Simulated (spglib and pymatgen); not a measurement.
**NiMoP₂ in P6₃/mmc**

Space group P6₃/mmc (No. 194); a = b = 3.331 Å, c = 11.125 Å, α = β = 90.00°, γ = 120.00°

```tsv
atom	site	symmetry	x	y	z
Ni	2a	-3m.	0.0000	0.0000	0.0000
Mo	2b	-6m2	0.0000	0.0000	0.2500
P	4f	3m.	0.3333	0.6667	0.1119
```

Q: How many optical modes are there at Γ, of which symmetry, and which show in IR and Raman spectra?

A: Point group 6/mmm, 8 atoms in the primitive cell, 24 modes. Γ = A1g + 2B1g + E1g + 2E2g + 3A2u + 2B2u + 3E1u + 2E2u. Acoustic: A2u + E1u. IR active: 2A2u + 2E1u. Raman active: A1g + E1g + 2E2g. Silent: 2B1g + 2B2u + 2E2u. (Labels as in phonopy's character tables, standard setting.)

Structure: Materials Project mp-10208, relaxed with DFT. (spglib and pymatgen; tolerance 0.01 Å.)
